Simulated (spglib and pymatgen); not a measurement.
Space group Fd-3m, origin choice 1 (No. 227); a = b = c = 7.1253 Å, α = β = γ = 90.00°

```json
[
 {"atom": "Ca", "site": "8a", "symmetry": "-43m", "x": "0.0000", "y": "0.0000", "z": "0.0000"},
 {"atom": "Ni", "site": "16d", "symmetry": ".-3m", "x": "0.6250", "y": "0.6250", "z": "0.6250"}
]
```

### Question
Compute the powder pattern for Ag Kα radiation (λ = 0.560885 Å).

### Answer
Simulated powder pattern, Ag Kα, λ = 0.560885 Å (kinematic, ideal powder, no thermal factors, no anomalous dispersion; the 30 strongest lines at most, above 1 %, up to 2θ = 30°):

```tsv
2θ (°)	I/Imax (%)	hkl
7.82	24	(111)
12.78	15	(220)
15.00	100	(311)
15.67	56	(222)
18.12	13	(400)
19.76	6.5	(331)
22.23	5.5	(422)
23.60	32	(511)+(333)
25.73	30	(440)
26.93	4.6	(531)
28.83	2.2	(620)
29.91	10	(533)
```

Structure: Materials Project mp-2295, relaxed with DFT. By spglib and pymatgen, symprec 0.01 Å.
